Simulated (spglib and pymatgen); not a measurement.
Space group F-43m (No. 216); a = b = c = 5.6629 Å, α = β = γ = 90.00°

```tsv
atom	site	symmetry	x	y	z
Be	4a	-43m	0.0000	0.0000	0.0000
Te	4d	-43m	0.7500	0.7500	0.7500
```

In the conventional cell, repeated periodically, the Te atom at (0.7500, 0.7500, 0.7500) of the first cell is removed; no atom relaxes.

Which space group has the crystal after this change?

Cubic, point group -43m (order 24, from 24), Pearson symbol cP7. Geometry alone; nothing is said of energy. Sites in one of the equivalent settings:

Space group P-43m (No. 215); a = 5.663 Å, b = 5.663 Å, c = 5.663 Å, α = 90.00°, β = 90.00°, γ = 90.00°

```
atom  site  symmetry       x       y       z
----  ----  --------  ------  ------  ------
Be      4e       .3m  0.7500  0.7500  0.7500
Te      3d     -42.m  0.0000  0.0000  0.5000
```

Structure: Materials Project mp-252, relaxed with DFT. (spglib and pymatgen; tolerance 0.01 Å.)
